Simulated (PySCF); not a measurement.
One ligand Y is varied and pulled off as a radical: Zn(NH2)1–Y. Gas-phase values, no solvent. One relaxed conformer stands for each flexible species; it need not be the lowest. Multiplicities are imposed; where one is given, others were not computed. Strings in code marks are SMILES.

Quantity: electronic energy of homolysis of the metal–ligand bond (relaxed doublet parts, no counterpoise, zero-point or spin–orbit term), in kJ/mol. HF references are unrestricted for open shells and restricted for singlets.

Level 1: B3LYP/3-21G // TPSS-D3(BJ)/def2-SVP (PySCF)
Level 2: PBE/6-31G* (LANL2DZ on Zn) // TPSS-D3(BJ)/def2-SVP (PySCF)
Level 3: HF/3-21G // TPSS-D3(BJ)/def2-SVP (PySCF)
Level 4: HF/6-31G* (LANL2DZ on Zn) // TPSS-D3(BJ)/def2-SVP (PySCF)

```tsv
species	level 1	level 2	level 3	level 4
Br: [Zn(NH2)(Br)]	423.6	371.7	325.5	301.3
Cl: [Zn(NH2)(Cl)]	471.1	403.3	365.0	322.8
F: [Zn(NH2)(F)]	599.7	502.7	395.6	340.8
```
